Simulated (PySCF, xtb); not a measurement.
CH2ClFOSi, SMILES Cl[Si@H](C=O)F. Atoms are numbered in the order given.

```xyz
7

O      2.4636    -0.6886    -0.0531
C      1.5545    -0.0555    -0.5372
Si    -0.2635    -0.4758    -0.0838
F     -1.1444    -0.5258    -1.4449
Cl    -0.9664     1.0703     1.0843
H      1.7568     0.8070    -1.2326
H     -0.3743    -1.7665     0.6243
```
Charge 0, spin multiplicity 1.

Coordinates come from a B3LYP-D3(BJ)/def2-SVP optimisation. The structure was generated by enumeration; whether it is a known compound was not checked. One conformer was computed; it need not be the lowest.

Level of theory: PySCF with IEF-PCM-ωB97X/def2-SVP.

The values are the electrostatic part of the solvation free energy, E(continuum) − E(gas) at the gas-phase geometry, in a cavity of scaled van der Waals radii (PySCF's table); cavitation and dispersion terms are not included. In vacuum the orbital gap is 10.19 eV. The dipole moment in vacuum is 0.55 D.

Task: Estimate the values in water (ε = 78.36), n-hexane (ε = 1.88), chloroform (ε = 4.71). (Estimate from the structure and the level; the computed values follow.)

Result: 
```json
[
 {"solvent": "water", "ε": "78.36", "ΔG(elec) (kcal/mol)": "-4.1", "dipole (D)": "0.76", "gap (eV)": "10.25"},
 {"solvent": "n-hexane", "ε": "1.88", "ΔG(elec) (kcal/mol)": "-1.4", "dipole (D)": "0.62", "gap (eV)": "10.21"},
 {"solvent": "chloroform", "ε": "4.71", "ΔG(elec) (kcal/mol)": "-2.9", "dipole (D)": "0.70", "gap (eV)": "10.23"}
]
```

For comparison, GFN2-xTB/ALPB(water) (xtb, at the GFN2-xTB geometry, all terms of that model) gives -0.3 kcal/mol.
